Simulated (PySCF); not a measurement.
Gas-phase reaction: 3 SnH2Cl2 + 2 ClO → 2 SnHCl3 + SnCl2 + 2 H2O

Computed with PySCF and rigid-rotor harmonic-oscillator thermochemistry at 1 bar. † marks an energy on the PBE0/def2-TZVP geometry and frequencies; other levels use their own. Open shells (unrestricted): ClO (multiplicity 2, electronic degeneracy 4); the rest are closed-shell singlets. Spin-orbit splitting is ignored; it lowers the true energy and changes the entropy of ClO. Sn: scalar-relativistic def2 core potential, no spin-orbit coupling. SnH2Cl2, SnHCl3: computed as isolated molecules; such fragments, hydroxides, amides, oligomers or adducts are transient or little studied in the gas. The harmonic model lacks anharmonicity and excited electronic states, which grow with temperature; levels with a mode under 35 cm⁻¹ are left out. Soft modes under 120 cm⁻¹ make the harmonic entropy rough for SnH2Cl2, SnHCl3, SnCl2.

```csv
level,"ΔE electronic, kJ","ΔH°(298 K), kJ","ΔS°(298 K), J/K","ΔG°(800 K), kJ"
BLYP/def2-TZVP†,-995,-953,-23,-934
M06-2X/def2-TZVP†,-1084,-1042,-23,-1024
PBE/def2-SVP,-1014,-973,-22,-955
PBE/def2-TZVP†,-1000,-958,-23,-940
PBE0/def2-QZVP†,-1041,-999,-23,-981
LDA/def2-TZVP†,-1037,-994,-23,-976
ωB97M-V/def2-TZVP†,-1041,-999,-23,-981
```
ΔH° is lowest at M06-2X/def2-TZVP† and highest at BLYP/def2-TZVP†. No reference value is set beside these.
